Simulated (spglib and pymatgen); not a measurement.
The cell below is in an arbitrary setting: basis, origin, orientation and order of atoms are not standard.

```xyz
10
Lattice="4.6931 0.0000 0.0000 -3.5203 4.6858 -7.0245 -5.8658 0.0000 7.0245" Properties=species:S:1:pos:R:3 pbc="T T T"
P     -5.4227     3.4210     1.0189
P     -1.8493     3.6176    -3.6348
P      3.2141     1.0781    -1.2421
P     -2.0653     2.0261     2.2701
P     -4.8363     4.3690    -2.4933
P      0.2271     1.8295    -0.1007
P     -5.0523     1.2748     3.4116
P     -7.1287     4.1723    -0.1226
Ru    -3.1576     2.7236    -1.8677
Ru     0.9491     0.3807     1.6445
```

Q: What is the symmetry of this crystal? Give space group, standard cell and sites.

A: Monoclinic, point group 2/m, Pearson symbol mP10; the primitive cell holds 10 atoms. Sites, in one of the equivalent choices of origin:

Space group P2₁/c (No. 14); a = 4.693 Å, b = 4.686 Å, c = 7.122 Å, α = 90.00°, β = 99.48°, γ = 90.00°

| atom | site | symmetry | x | y | z |
|---|---|---|---|---|---|
| P | 4e | 1 | 0.2159 | 0.3092 | 0.2484 |
| P | 4e | 1 | 0.3800 | 0.6488 | 0.0891 |
| Ru | 2a | -1 | 0.0000 | 0.0000 | 0.0000 |

Structure: Materials Project mp-1080439, relaxed with DFT. By spglib and pymatgen, symprec 0.01 Å.
